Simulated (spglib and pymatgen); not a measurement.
Simulated powder pattern, Cu Kα1, λ = 1.54056 Å (kinematic, ideal powder, no thermal factors, no anomalous dispersion; the 14 strongest lines at most, above 1 %, up to 2θ = 90°):

| 2θ (°) | I/Imax (%) |
|---|---|
| 21.71 | 47 |
| 25.12 | 100 |
| 35.82 | 77 |
| 42.27 | 26 |
| 44.25 | 28 |
| 51.56 | 13 |
| 56.58 | 11 |
| 58.18 | 36 |
| 64.37 | 26 |
| 68.80 | 8.7 |
| 75.91 | 8.0 |
| 80.06 | 8.8 |
| 81.44 | 17 |
| 86.88 | 12 |

Q: Which structure gives this pattern?
A) KI, Fm-3m (No. 225), a = b = c = 7.0849 Å, α = β = γ = 90.00°
B) CuI, P4/nmm, origin choice 1 (No. 129), a = b = 4.0902 Å, c = 6.5515 Å, α = β = γ = 90.00°
C) HgI2, Cmc2₁ (No. 36), a = 4.9659 Å, b = 7.4534 Å, c = 13.9967 Å, α = β = γ = 90.00°
D) K2S, Fm-3m (No. 225), a = b = c = 7.4139 Å, α = β = γ = 90.00°

A: A, KI, Fm-3m (No. 225), a = b = c = 7.0849 Å, α = β = γ = 90.00°

Other candidates: K2S, DFT-relaxed, Materials Project mp-1022; CuI, DFT-relaxed, Materials Project mp-22863; HgI2, DFT-relaxed, Materials Project mp-23173.

The structure is the DFT-relaxed one (GGA, GGA+U or r2SCAN) of Materials Project entry mp-22898. Worked out with spglib and pymatgen to 0.01 Å.
